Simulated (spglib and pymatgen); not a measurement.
**CoPO₄: one structure**

This cell was written in a non-standard basis with a shifted origin.

```
CoPO4
1.0
    0.22910    -3.31191     8.10471
    3.34423    -6.11361     5.43720
    4.53451     1.86115    -0.80220
Co O P
2 8 2
Direct
  0.95876   0.13217   0.88522
  0.87890   0.71203   0.30536
  0.46666   0.09862   0.02981
  0.90227   0.63356   0.67063
  0.53839   0.49744   0.80675
  0.18036   0.60977   0.39612
  0.20866   0.85662   0.27181
  0.06720   0.22293   0.78296
  0.02339   0.42522   0.17217
  0.94963   0.99898   0.59841
  0.11652   0.34334   0.91553
  0.21752   0.74234   0.51653
```

Question: Find the space group, the conventional cell and the occupied Wyckoff positions.

Answer: Monoclinic, point group m, Pearson symbol mS24; the primitive cell holds 12 atoms. Sites, in one of the equivalent choices of origin:

Space group Cc (No. 9); a = 8.4522 Å, b = 5.2188 Å, c = 8.7583 Å, α = 90.00°, β = 108.31°, γ = 90.00°

| atom | site | symmetry | x | y | z |
|---|---|---|---|---|---|
| Co | 4a | 1 | 0.0036 | 0.7101 | 0.2561 |
| P | 4a | 1 | 0.1244 | 0.1995 | 0.1251 |
| O | 4a | 1 | 0.0592 | 0.3790 | 0.2305 |
| O | 4a | 1 | 0.4979 | 0.3066 | 0.4553 |
| O | 4a | 1 | 0.1470 | 0.0681 | 0.7010 |
| O | 4a | 1 | 0.2936 | 0.2869 | 0.1138 |

Structure: Materials Project mp-849770, relaxed with DFT. By spglib and pymatgen, symprec 0.01 Å.
